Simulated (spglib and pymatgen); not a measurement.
An unreduced description of a crystal follows.

```cif
data_O8Pb4
_chemical_formula_sum 'O8 Pb4'
_space_group_name_H-M_alt 'P 1'
_space_group_IT_number 1
_cell_length_a 8.28469
_cell_length_b 5.74503
_cell_length_c 10.68840
_cell_angle_alpha 122.514
_cell_angle_beta 140.815
_cell_angle_gamma 90.000
loop_
_space_group_symop_operation_xyz
  'x, y, z'
loop_
_atom_site_label
_atom_site_type_symbol
_atom_site_fract_x
_atom_site_fract_y
_atom_site_fract_z
_atom_site_occupancy
O1 O 0.89825 0.33672 0.37138 1
O2 O 0.64532 0.58007 0.87138 1
O3 O 0.14532 0.85501 0.87138 1
O4 O 0.39825 0.09836 0.37138 1
O5 O 0.92850 0.85501 0.37138 1
O6 O 0.67557 0.09836 0.87138 1
O7 O 0.17557 0.33672 0.87138 1
O8 O 0.42850 0.58007 0.37138 1
Pb1 Pb 0.87085 0.83145 0.87138 1
Pb2 Pb 0.37085 0.60363 0.87138 1
Pb3 Pb 0.20297 0.83145 0.37138 1
Pb4 Pb 0.70297 0.60363 0.37138 1
```

### Question
What is the symmetry of this crystal? Give space group, standard cell and sites.

### Answer
Orthorhombic, point group mmm, Pearson symbol oP12; the primitive cell holds 12 atoms. Sites, in one of the equivalent choices of origin:

Space group Pnma (No. 62); a = 8.285 Å, b = 3.550 Å, c = 5.745 Å, α = β = γ = 90.00°

```tsv
atom	site	symmetry	x	y	z
Pb	4c	.m.	0.1661	0.2500	0.1361
O	4c	.m.	0.3916	0.2500	0.3875
O	4c	.m.	0.1387	0.7500	0.3692
```

Structure: Materials Project mp-1101843, relaxed with DFT. Worked out with spglib and pymatgen to 0.01 Å.
